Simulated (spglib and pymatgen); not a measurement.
```cif
data_Cr8N16Rb8
_chemical_formula_sum 'Rb8 Cr8 N16'
_space_group_name_H-M_alt 'Pbcm'
_space_group_IT_number 57
_space_group_name_Hall '-P 2c 2b'
_cell_length_a 8.15476
_cell_length_b 5.76594
_cell_length_c 11.53180
_cell_angle_alpha 90.000
_cell_angle_beta 90.000
_cell_angle_gamma 90.000
loop_
_atom_site_label
_atom_site_type_symbol
_atom_site_symmetry_multiplicity
_atom_site_Wyckoff_symbol
_atom_site_fract_x
_atom_site_fract_y
_atom_site_fract_z
_atom_site_occupancy
Rb1 Rb 4 c 0.12524 0.75000 0.00000 1
Rb2 Rb 4 d 0.62498 0.26133 0.25000 1
Cr1 Cr 4 c 0.37493 0.25000 0.00000 1
Cr2 Cr 4 d 0.12495 0.25835 0.25000 1
N1 N 4 d 0.00606 0.51460 0.25000 1
N2 N 8 e 0.24975 0.25178 0.12498 1
N3 N 4 b 0.50000 0.50000 0.50000 1
```

Task: How many optical modes are there at Γ, of which symmetry, and which show in IR and Raman spectra?

Result: Point group mmm, 32 atoms in the primitive cell, 96 modes. Γ = 11Ag + 13B1g + 10B2g + 8B3g + 11Au + 13B1u + 16B2u + 14B3u. Acoustic: B1u + B2u + B3u. IR active: 12B1u + 15B2u + 13B3u. Raman active: 11Ag + 13B1g + 10B2g + 8B3g. Silent: 11Au. (Labels as in phonopy's character tables, standard setting.)

Structure: Materials Project mp-1029828, relaxed with DFT. (spglib and pymatgen; tolerance 0.01 Å.)
